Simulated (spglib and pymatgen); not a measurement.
Ca$_{2}$V$_{3}$O$_{8}$: a form to analyse

Ca2V3O8: monoclinic, a = 11.1569 Å, b = 6.1691 Å, c = 4.8845 Å, α = 90.00°, β = 111.10°, γ = 90.00°.

Q: Compute d for (332) and (-2 -1 3) and their interplanar angle.

A: d(332) = 1.288 Å, d(-2 -1 3) = 1.570 Å, angle between normals 67.1°; both lie in the zone [11 -13 3].

Q: Compute d for (013) and (001) and their interplanar angle.

A: d(013) = 1.475 Å, d(001) = 4.557 Å, angle between normals 13.8°; both lie in the zone [100].

Q: Compute d for (1 3 -1) and (311) and their interplanar angle.

A: d(1 3 -1) = 1.894 Å, d(311) = 2.219 Å, angle between normals 79.5°; both lie in the zone [1 -1 -2].

Coordinates from mp-1284741 of the Materials Project (computed, not measured). Worked out with spglib and pymatgen to 0.01 Å.
